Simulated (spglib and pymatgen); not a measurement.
This cell was written in a non-standard basis with a shifted origin.

```yaml
crystal:
  lattice:
    - [2.25973, 0.96451, -7.30374]
    - [-5.19227, 1.62619, -5.45683]
    - [-6.95215, 4.45958, 2.50310]
  atoms:
    - { symbol: Er, position: [0.91745, 0.81191, 0.16628] }
    - { symbol: Er, position: [0.51738, 0.61205, 0.16628] }
    - { symbol: Er, position: [0.31752, 0.21198, 0.16628] }
    - { symbol: Pb, position: [0.41745, 0.97891, 0.66628] }
    - { symbol: Pb, position: [0.15052, 0.71198, 0.66628] }
    - { symbol: Pb, position: [0.68438, 0.44505, 0.66628] }
    - { symbol: Pd, position: [0.75078, 0.04531, 0.66628] }
    - { symbol: Pd, position: [0.08412, 0.37864, 0.66628] }
    - { symbol: Pd, position: [0.91745, 0.21198, 0.16628] }
```

Q: Reduce this cell to its standard setting and name the space group.

A: Hexagonal, point group -6m2, Pearson symbol hP9; the primitive cell holds 9 atoms. Sites, in one of the equivalent choices of origin:

Space group P-62m (No. 189); a = b = 7.706 Å, c = 3.886 Å, α = β = 90.00°, γ = 120.00°

| atom | site | symmetry | x | y | z |
|---|---|---|---|---|---|
| Er | 3g | m2m | 0.4001 | 0.4001 | 0.5000 |
| Pd | 2c | -6.. | 0.3333 | 0.6667 | 0.0000 |
| Pd | 1b | -62m | 0.0000 | 0.0000 | 0.5000 |
| Pb | 3f | m2m | 0.0000 | 0.2669 | 0.0000 |

Coordinates from mp-1079880 of the Materials Project (computed, not measured). By spglib and pymatgen, symprec 0.01 Å.
